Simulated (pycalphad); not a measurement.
# Effect of Fe content in Ti-Fe

CALPHAD calculation (pycalphad, COST 507 light-alloy database (1999)), 1 atm. The data set is of 1999 and partly superseded. Phase fractions are per mole of atoms. Diffusion is slow at the low end, where real alloys seldom reach equilibrium.

Task: One of these alloys has its liquidus at 1183 °C, its solidus at 1076 °C, and holds hcp 0.54, FETI 0.46 at 227 °C. Which?
A) Ti-61.6Fe (at.%)
B) Ti-92.4Fe (at.%)
C) Ti-46.2Fe (at.%)
D) Ti-23.1Fe (at.%)
E) Ti-30.8Fe (at.%)

Result: D, Ti-23.1Fe (at.%). The others: Ti-30.8Fe (at.%), liquidus 1119, solidus 1076; Ti-46.2Fe (at.%), liquidus 1312, solidus 1076; Ti-61.6Fe (at.%), liquidus 1422, solidus 1320; Ti-92.4Fe (at.%), liquidus 1419, solidus 1334

Database names, with the compositions (at.%) that they take in these runs: FETI: Ti 50 Fe 50.
